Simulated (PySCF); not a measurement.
Gas-phase reaction: 3 Ga(OH)3 + 2 O3 → 3 GaOH + 6 HO2

Method: PySCF energies plus ideal-gas RRHO corrections (1 bar). † marks an energy on the PBE0/def2-TZVP geometry and frequencies; other levels use their own. MP2 freezes the core. 6-31G* has spherical d functions here. Open shells (unrestricted): HO2 (multiplicity 2); the rest are closed-shell singlets. B3LYP is the form with VWN-RPA correlation. Ga: all electrons, no relativistic terms. Ga(OH)3, GaOH: computed as isolated molecules; such fragments, hydroxides, amides, oligomers or adducts are transient or little studied in the gas. MP2 isn't extrapolated to the basis-set limit; its ΔH°(298 K) is 1798.8 kJ in def2-SVP and 1894.2 kJ in def2-TZVPP. The harmonic model lacks anharmonicity and excited electronic states, which grow with temperature; levels with a mode under 35 cm⁻¹ are left out. Strong static correlation: O3.

| level | ΔE electronic, kJ | ΔH°(298 K), kJ | ΔS°(298 K), J/K | ΔG°(1600 K), kJ |
|---|---|---|---|---|
| B3LYP/6-31G* | 1217 | 1187 | 685 | 167 |
| HF/def2-TZVP† | 862 | 831 | 690 | -198 |
| MP2/def2-SVP† | 1830 | 1799 | 690 | 770 |
| MP2/def2-TZVPP† | 1925 | 1894 | 690 | 866 |
| PBE/def2-TZVP† | 1419 | 1388 | 690 | 360 |
| PBE0/def2-QZVP† | 1385 | 1354 | 690 | 326 |
| r2SCAN/def2-TZVP† | 1480 | 1449 | 690 | 421 |
ΔH° is lowest at HF/def2-TZVP† and highest at MP2/def2-TZVPP†. No reference value is set beside these.
